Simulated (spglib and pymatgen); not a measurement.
## Cr$_{2}$FeS$_{4}$: a form to analyse

The cell below is in an arbitrary setting: basis, origin, orientation and order of atoms are not standard.

```xyz
7
Lattice="2.3948 0.0000 -5.1433 0.0000 3.1843 0.0000 5.9662 -1.5922 0.0000" Properties=species:S:1:pos:R:3 pbc="T T T"
Cr     1.2856     0.6900    -2.2539
Cr     2.4336     2.2822    -4.1110
Fe     3.6452     0.6900    -0.6108
S      3.4278     0.6900    -2.8728
S      5.3455    -0.9021    -0.7206
S      6.2575     0.6900    -3.4921
S      1.9449     2.2822    -0.5011
```

Q: What is the symmetry of this crystal? Give space group, standard cell and sites.

A: Monoclinic, point group 2/m, Pearson symbol mS14; the primitive cell holds 7 atoms. Sites, in one of the equivalent choices of origin:

Space group C2/m (No. 12); a = 11.9323 Å, b = 3.1843 Å, c = 5.6735 Å, α = γ = 90.00°, β = 114.97°

| atom | site | symmetry | x | y | z |
|---|---|---|---|---|---|
| Cr | 4i | m | 0.2619 | 0.0000 | 0.3195 |
| Fe | 2a | 2/m | 0.0000 | 0.0000 | 0.0000 |
| S | 4i | m | 0.3618 | 0.0000 | 0.0213 |
| S | 4i | m | 0.1065 | 0.0000 | 0.4398 |

Coordinates from mp-1078247 of the Materials Project (computed, not measured). Analysis: spglib and pymatgen, 0.01 Å.
